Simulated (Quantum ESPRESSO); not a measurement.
Quantum ESPRESSO run on Fe (Im-3m, 1 atom in the cell): self-consistent single point

Computed with PBE, GBRV 1.5 ultrasoft (PBE) pseudopotentials (plane waves; Quantum ESPRESSO).

Input as run:

```fortran
&control
   calculation = 'scf',
   prefix = 'scf',
   outdir = './work',
   pseudo_dir = './',
   tprnfor = .true.,
   tstress = .true.,
/
&system
   ibrav = 0,
   nat = 1,
   ntyp = 1,
   ecutwfc = 50,
   ecutrho = 400,
   occupations = 'smearing',
   smearing = 'gaussian',
   degauss = 0.0073499,
   nspin = 2,
   starting_magnetization(1) = 0.156,
/
&electrons
   conv_thr = 1.0e-11,
   mixing_beta = 0.3,
/
ATOMIC_SPECIES
Fe    55.8450  fe_pbe_v1.5.uspp.F.UPF
ATOMIC_POSITIONS angstrom
Fe    0.00000000    0.00000000    0.00000000
K_POINTS automatic
12 12 12  0 0 0
CELL_PARAMETERS angstrom
  -1.43069500     1.43069500     1.43069500
   1.43069500    -1.43069500     1.43069500
   1.43069500     1.43069500    -1.43069500
```

Output, abridged:

```
     Message from routine setup:
     using ibrav=0 with symmetry is DISCOURAGED, use correct ibrav instead
     G-vector sticks info
     --------------------
     sticks:   dense  smooth     PW     G-vecs:    dense   smooth      PW
     Sum         657     333    129                10761     3805     959

     bravais-lattice index     =            0
     lattice parameter (alat)  =       4.6828  a.u.
     unit-cell volume          =      79.0493 (a.u.)^3
     number of atoms/cell      =            1
     number of atomic types    =            1
     number of electrons       =        16.00
     number of Kohn-Sham states=           12
     kinetic-energy cutoff     =      50.0000  Ry
     charge density cutoff     =     400.0000  Ry
     scf convergence threshold =      1.0E-11
     mixing beta               =       0.3000
     number of iterations used =            8  plain     mixing
     Exchange-correlation=  SLA  PW   PBX  PBC
                           (   1   4   3   4   0   0   0)

     crystal axes: (cart. coord. in units of alat)
               a(1) = (  -0.577350   0.577350   0.577350 )
               a(2) = (   0.577350  -0.577350   0.577350 )
               a(3) = (   0.577350   0.577350  -0.577350 )

     reciprocal axes: (cart. coord. in units 2 pi/alat)
               b(1) = (  0.000000  0.866025  0.866025 )
               b(2) = (  0.866025  0.000000  0.866025 )
               b(3) = (  0.866025  0.866025  0.000000 )

     ./fe_pbe_v1.5.uspp.F.UPF
     Pseudo is Ultrasoft + core correction, Zval = 16.0
     Using radial grid of  861 points,  6 beta functions with:
     Q(r) pseudized with  8 coefficients,  rinner =    1.000   1.000   1.000
                                                       1.000   1.000

     atomic species   valence    mass     pseudopotential
     Fe               16.00    55.84500     Fe( 1.00)

     Starting magnetic structure
     atomic species   magnetization
     Fe              0.156

     48 Sym. Ops., with inversion, found

   Cartesian axes

     site n.     atom                  positions (alat units)
         1        Fe     tau(   1) = (   0.0000000   0.0000000   0.0000000  )

     number of k points=    72  Gaussian smearing, width (Ry)=  0.0073
                       cart. coord. in units 2pi/alat
        k(    1) = (   0.0000000   0.0000000   0.0000000), wk =   0.0005787
        k(    2) = (   0.0721688   0.0721688   0.0000000), wk =   0.0069444
        k(    3) = (   0.1443376   0.1443376   0.0000000), wk =   0.0069444
   [... 69 lines left out ...]

     Dense  grid:    10761 G-vectors     FFT dimensions: (  30,  30,  30)

     Smooth grid:     3805 G-vectors     FFT dimensions: (  24,  24,  24)

     Initial potential from superposition of free atoms

     starting charge      15.0000, renormalised to      16.0000

     Self-consistent Calculation

     iteration #  1     ecut=    50.00 Ry     beta= 0.30
     Davidson diagonalization with overlap
     ethr =  1.00E-02,  avg # of iterations =  2.8

     total energy              =    -249.90597408 Ry
     estimated scf accuracy    <       2.26427014 Ry

     total magnetization       =     1.91 Bohr mag/cell
     absolute magnetization    =     1.92 Bohr mag/cell

     iteration #  2     ecut=    50.00 Ry     beta= 0.30
     Davidson diagonalization with overlap
     ethr =  1.00E-02,  avg # of iterations =  2.0

     total energy              =    -250.34017522 Ry
     estimated scf accuracy    <       0.02490896 Ry

     total magnetization       =     2.35 Bohr mag/cell
     absolute magnetization    =     2.38 Bohr mag/cell

     iteration #  3     ecut=    50.00 Ry     beta= 0.30
     Davidson diagonalization with overlap
     ethr =  1.56E-04,  avg # of iterations =  2.4

     total energy              =    -250.34619598 Ry
     estimated scf accuracy    <       0.00352284 Ry

     total magnetization       =     2.31 Bohr mag/cell
     absolute magnetization    =     2.36 Bohr mag/cell

   [... 9 blocks of this kind left out ...]

     iteration # 13     ecut=    50.00 Ry     beta= 0.30
     Davidson diagonalization with overlap
     ethr =  1.50E-12,  avg # of iterations =  1.9

     total energy              =    -250.34734191 Ry
     estimated scf accuracy    <          1.2E-11 Ry

     total magnetization       =     2.30 Bohr mag/cell
     absolute magnetization    =     2.44 Bohr mag/cell

     iteration # 14     ecut=    50.00 Ry     beta= 0.30
     Davidson diagonalization with overlap
     ethr =  1.00E-13,  avg # of iterations =  1.4

     Magnetic moment per site  (integrated on atomic sphere of radius R)
     atom   1 (R=0.413)  charge= 14.4146  magn=  2.3588

     End of self-consistent calculation

     Number of k-points >= 100: set verbosity='high' to print the bands.

     the Fermi energy is    17.5147 ev

!    total energy              =    -250.34734191 Ry
     estimated scf accuracy    <          2.8E-12 Ry
     smearing contrib. (-TS)   =      -0.00038393 Ry
     internal energy E=F+TS    =    -250.34695798 Ry

     The total energy is F=E-TS. E is the sum of the following terms:
     one-electron contribution =    -116.19877405 Ry
     hartree contribution      =      67.36257153 Ry
     xc contribution           =     -29.21524590 Ry
     ewald contribution        =    -172.29550956 Ry

     total magnetization       =     2.30 Bohr mag/cell
     absolute magnetization    =     2.44 Bohr mag/cell

     convergence has been achieved in  14 iterations

     Forces acting on atoms (cartesian axes, Ry/au):

     atom    1 type  1   force =     0.00000000    0.00000000    0.00000000

     Total force =     0.000000     Total SCF correction =     0.000000

          total   stress  (Ry/bohr**3)                   (kbar)     P=      -44.52
  -0.00030264   0.00000000   0.00000000          -44.52        0.00        0.00
   0.00000000  -0.00030264   0.00000000            0.00      -44.52        0.00
   0.00000000   0.00000000  -0.00030264            0.00        0.00      -44.52

   JOB DONE.
```

The run converged in 14 iterations.

The starting cell has typed, rounded lattice constants, without a prior relaxation at this level. Its lattice was rescaled by up to half a per cent. With one magnetic atom in the cell only a parallel order is possible. With a pressure of about -4 GPa the cell is away from its equilibrium volume at this level.
